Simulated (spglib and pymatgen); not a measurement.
K2NaCl3 in P-3m1

Space group P-3m1 (No. 164); a = b = 4.2740 Å, c = 10.5707 Å, α = β = 90.00°, γ = 120.00°

| atom | site | symmetry | x | y | z |
|---|---|---|---|---|---|
| K | 2d | 3m. | 0.6667 | 0.3333 | 0.3210 |
| Na | 1a | -3m. | 0.0000 | 0.0000 | 0.0000 |
| Cl | 2d | 3m. | 0.3333 | 0.6667 | 0.1430 |
| Cl | 1b | -3m. | 0.0000 | 0.0000 | 0.5000 |

All Na atoms are moved by 0.15 Å along [001], the rest is kept.

### Question
What space group results, and how do the sites split?

### Answer
Trigonal, point group 3m (order 6, from 12), Pearson symbol hP6. Sites in one of the equivalent settings:

Space group P3m1 (No. 156); a = 4.274 Å, b = 4.274 Å, c = 10.571 Å, α = 90.00°, β = 90.00°, γ = 120.00°

```csv
atom,site,symmetry,x,y,z
K,1b,3m.,0.3333,0.6667,0.6790
K,1c,3m.,0.6667,0.3333,0.3210
Na,1a,3m.,0.0000,0.0000,0.0142
Cl,1b,3m.,0.3333,0.6667,0.1430
Cl,1c,3m.,0.6667,0.3333,0.8570
Cl,1a,3m.,0.0000,0.0000,0.5000
```

The structure is the DFT-relaxed one (GGA, GGA+U or r2SCAN) of Materials Project entry mp-1223818. By spglib and pymatgen, symprec 0.01 Å.
